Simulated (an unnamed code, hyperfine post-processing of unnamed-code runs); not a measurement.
# MnSi2O5: isotropic lines and sites in a paramagnetic 29Si spectrum

Calculated values: DFT, PBEsol+U, plane-wave PAW, default files (PAW set soft_2), collinear spin, scalar-relativistic (unnamed code), contact and point-dipole shifts scaled to 320 K with Θ = 0 K (a pure Curie law); spin-only moments, above the ordering temperature.

```
Mn Si O
1.0
     3.16600   -4.08050    0.00000
     3.16600    4.08050    0.00000
    -2.72564    0.00000    5.99223
Mn Si O
2 4 10
Cartesian
  2.4846 1.4612 1.4981
  1.1218 -1.4612 4.4942
  1.1218 1.4426 4.4942
  2.4846 -1.4426 1.4981
  0.0000 0.0000 0.0000
  -1.3628 0.0000 2.9961
  2.1154 2.3893 3.6051
  0.1281 2.3893 5.3832
  1.4909 -2.3893 2.3871
  3.4782 -2.3893 0.6090
  1.6649 -0.4179 0.5421
  3.3043 -0.4179 2.4540
  1.9415 0.4179 5.4501
  0.3021 0.4179 3.5383
  2.4846 3.5425 1.4981
  1.1218 -3.5425 4.4942
```

29Si MAS at 11.7 T (99.0 MHz), 40 kHz, 320 K; contact and dipolar shift alone, no orbital or quadrupolar part; lines under 1.5 % of the strongest are left out. NMR lines, with heights relative to the strongest:

| position (ppm) | intensity |
| --- | --- |
| 248.9 | 2.4 |
| 652.8 | 8.0 |
| 656.5 | 2.3 |
| 1056.6 | 21 |
| 1060.3 | 11 |
| 1460.5 | 37 |
| 1464.2 | 37 |
| 1864.3 | 36 |
| 1868.0 | 71 |
| 2268.2 | 45 |
| 2271.9 | 95 |
| 2672.0 | 57 |
| 2675.7 | 100 |
| 3075.9 | 44 |
| 3079.6 | 30 |
| 3479.7 | 34 |
| 3483.4 | 8.2 |
| 3883.6 | 38 |
| 4287.4 | 21 |
| 4691.3 | 8.4 |
| 5095.1 | 2.6 |

Q: Find the isotropic shifts among the lines and assign them to the Si sites.

Sidebands are spaced by 404 ppm (the spinning rate over the resonance of 99.0 MHz). An isotropic line need not be the tallest: it is the area-weighted centre of its own family of sidebands, and the one that stays put when the rate is changed. Isotropic shifts: 2272 ppm for atom 3 and the 1 atom equivalent to it (5 Mn through links of 95° (2) and 111 to 114° (4)), reduced anisotropy -1153 ppm; 2672 ppm for atom 5 and the 1 atom equivalent to it (4 Mn through links of 95 to 101° (4) and 106 to 108° (4)), reduced anisotropy 2036 ppm. The families' total areas stand as 1:1; where areas are equal the match rests on the calculation.

Wall times in the study that this comes from, which may hold more runs than are used here (unnamed code, MnSi2O5, 16 atoms), all on 4 threads of Arm Neoverse V2, shared host:

| run | level | k-mesh | cutoff | runs | wall time |
| --- | --- | --- | --- | --- | --- |
| relaxation of atoms and fields at the nuclei | PBEsol+U, spin-polarised | 4×4×4 | 420 eV | 1 | 23 s |
| SCF and fields at the nuclei | PBEsol+U, spin-polarised | 5×5×4 | 420 eV | 2 | 19 to 30 s each |
| SCF and fields at the nuclei | r2SCAN, spin-polarised | 5×5×4 | 500 eV | 1 | 34 s |
| SCF and fields at the nuclei | r2SCAN+U, spin-polarised | 5×5×4 | 500 eV | 1 | 34 s |
| SCF and fields at the nuclei (altered settings) | PBEsol+U, spin-polarised | 6×6×5 | 420 eV | 1 | 29 s |

[Logs are printed without paths, hosts, clocks, repeated set-up lines and the standing remarks that a program may print on its own settings, such as how far it seeks lower states.]

[Hosts, paths, dates, database ids (printed as entryN), source tags and the programs' standing remarks are cut or masked in the printed files.]
